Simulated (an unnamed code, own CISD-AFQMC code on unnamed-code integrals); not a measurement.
H4AlSi, SMILES `[AlH-][SiH3]` (lower singlet) (charge -1, multiplicity 1). This singlet lies 0.61 eV below the relaxed triplet at the level frozen-core CCSD(T)/aug-cc-pVTZ // B3LYP-D3(BJ)/def2-TZVPD (unnamed code).

Cartesian coordinates (Å):
SMILES: [AlH-][SiH3]
```xyz
6

Al     1.9059    -0.6377    -0.6610
Si    -0.5773    -0.0449    -0.1137
H      2.3541     0.3282     0.6432
H     -1.6739    -0.6179    -0.9864
H     -0.9382     1.4265    -0.1417
H     -1.0705    -0.4543     1.2596
```
Charge -1, spin multiplicity 1.

Frozen-core energies in aug-cc-pVDZ from the unnamed code at a geometry from B3LYP-D3(BJ)/def2-TZVPD; the HF reference has <S^2> = 0.00 (restricted, and unstable towards unrestricted orbitals) and the T1 diagnostic is 0.018.

```tsv
level	energy (Ha)
HF	-533.14330
MP2	-533.33427
CCSD	-533.38288
CCSD(T)	-533.39040
```

### Question
Estimate the energies of CCSDT, phaseless AFQMC, CISD trial (own CISD-AFQMC code on the unnamed code integrals; ±0.18 mHa) and CCSDT(Q), and give each level's difference from CCSDT(Q).

### Answer

```
level                                                                             energy (Ha)  difference from CCSDT(Q) (mHa)
--------------------------------------------------------------------------------  -----------  ------------------------------
MP2                                                                                -533.33427                           58.03
CCSD                                                                               -533.38288                            9.41
CCSD(T)                                                                            -533.39040                            1.89
CCSDT                                                                              -533.39189                            0.40
phaseless AFQMC, CISD trial (own CISD-AFQMC code on the unnamed code integrals; ±0.18 mHa)   -533.39170                            0.59
CCSDT(Q)                                                                           -533.39229                            0.00
```
